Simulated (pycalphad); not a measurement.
An equivalent pycalphad script:

```python
from pycalphad import Database, equilibrium, calculate, variables as v
import numpy as np
db = Database('COST507.tdb')
comps = ['LI', 'AL', 'VA']
phases = ['AL2LI3', 'AL4LI9', 'ALLI', 'BCC_A2', 'FCC_A1', 'LIQUID']
eq = equilibrium(db, comps, phases, {v.X('AL'): 0.004, v.T: np.arange(600, 299, -10), v.P: 101325, v.N: 1}, output=['HM', 'SM'])
```

All values are pycalphad results on the COST 507 light-alloy database (1999) (1 atm), not direct measurements. The data set is of 1999 and partly superseded. Amounts are mole fractions of atoms.

Results at three of the temperatures:

```
T = 580.00 K, P = 101325 Pa, N = 1 mol of atoms
G = -20750 J/mol, H = 10875 J/mol, S = 54.53 J/(mol K)  (SER reference)
chemical potentials (J/mol): Li -20565, Al -66852
phase             fraction      x(Li)      x(Al)
LIQUID              1.0000     0.9960     0.0040
```

```
T = 560.00 K, P = 101325 Pa, N = 1 mol of atoms
G = -19670 J/mol, H = 10281 J/mol, S = 53.48 J/(mol K)  (SER reference)
chemical potentials (J/mol): Li -19487, Al -65144
phase             fraction      x(Li)      x(Al)
LIQUID              1.0000     0.9960     0.0040
```

```
T = 440.00 K, P = 101325 Pa, N = 1 mol of atoms
G = -13732 J/mol, H = 3634 J/mol, S = 39.47 J/(mol K)  (SER reference)
chemical potentials (J/mol): Li -13578, Al -52035
phase             fraction      x(Li)      x(Al)
BCC_A2              0.9894     0.9993   0.000745
AL4LI9              0.0106     0.6923     0.3077
```

Changes of the phase set, refined by bisection:

```tsv
T (K)	phases above	phases below
451.5	liquid	bcc + liquid
447.9	bcc + liquid	AL4LI9 + bcc
```

Database names, with the compositions (at.%) that they take in these runs: AL4LI9: Li 69 Al 31. BCC_A2 is bcc.
